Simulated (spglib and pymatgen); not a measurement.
Space group Imm2 (No. 44); a = 5.0359 Å, b = 5.4835 Å, c = 7.2814 Å, α = β = γ = 90.00°

```
atom  site  symmetry       x       y       z
----  ----  --------  ------  ------  ------
Pr      2a       mm2  0.0000  0.0000  0.0025
Cu      4c       .m.  0.2487  0.5000  0.1201
Cu      2b       mm2  0.5000  0.0000  0.2578
Pd      4d       m..  0.0000  0.2480  0.3747
```

All Pd atoms are moved by 0.15 Å along [010], the rest is kept.

What space group results, and how do the sites split?

Monoclinic, point group m (order 2, from 4), Pearson symbol mS12. Geometry alone; nothing is said of energy. Sites in one of the equivalent settings:

Space group Cm (No. 8); a = 9.115 Å, b = 5.036 Å, c = 5.483 Å, α = 90.00°, β = 126.98°, γ = 90.00°

| atom | site | symmetry | x | y | z |
|---|---|---|---|---|---|
| Pr | 2a | m | 0.0025 | 0.0000 | 0.0025 |
| Cu | 4b | 1 | 0.6201 | 0.2513 | 0.6201 |
| Cu | 2a | m | 0.2578 | 0.5000 | 0.2578 |
| Pd | 2a | m | 0.3747 | 0.0000 | 0.6501 |
| Pd | 2a | m | 0.3747 | 0.0000 | 0.1541 |

Coordinates from mp-1219819 of the Materials Project (computed, not measured). Analysis: spglib and pymatgen, 0.01 Å.
